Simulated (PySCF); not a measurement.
Gas-phase reaction: C3H7 (i-propyl) + 2 H = 3 CH3

Energies from PySCF (xtb for GFN2), thermal terms from the rigid-rotor harmonic-oscillator model, ideal gas at 1 bar. 'Table' is the NASA 1993 thermochemical table (part measured, part estimated). † marks an energy on the PBE0/def2-TZVP geometry and frequencies; other levels use their own. MP2 freezes the core. 6-31G* has spherical d functions here. Open shells (unrestricted): C3H7 (i-propyl) (multiplicity 2), H (multiplicity 2), CH3 (multiplicity 2). GFN2 has no spin-polarisation term. B3LYP is the form with VWN-RPA correlation. MP2 isn't extrapolated to the basis-set limit; its ΔH°(298 K) is -33.3 kJ in def2-SVP and -55.6 kJ in def2-TZVPP. The harmonic model lacks anharmonicity and excited electronic states, which grow with temperature; levels with a mode under 35 cm⁻¹ are left out. Internal rotation in C3H7 (i-propyl) is treated as a harmonic vibration of one conformer, which makes the entropy rough. The table's entry may be an old estimate for C3H7 (i-propyl) (not checked at source).

```tsv
level	ΔH°(298 K), kJ	minus table	ΔG°(1200 K), kJ
table	-88.6	-	-159.9
B3LYP/def2-TZVP†	-111.8	-23.2	-174.8
GFN2-xTB	21.5	110.1	-34.6
HF/6-31G*	-115.3	-26.7	-201.7
MP2/def2-TZVPP†	-55.6	33.0	-118.6
PBE/def2-SVP	-25.9	62.7	-92.1
PBE0/def2-QZVP†	-70.2	18.4	-133.2
PBE0/def2-TZVP	-67.8	20.8	-130.8
LDA/def2-TZVP†	4.4	93.0	-58.6
ωB97M-V/def2-TZVP†	-73.0	15.6	-136.0
```
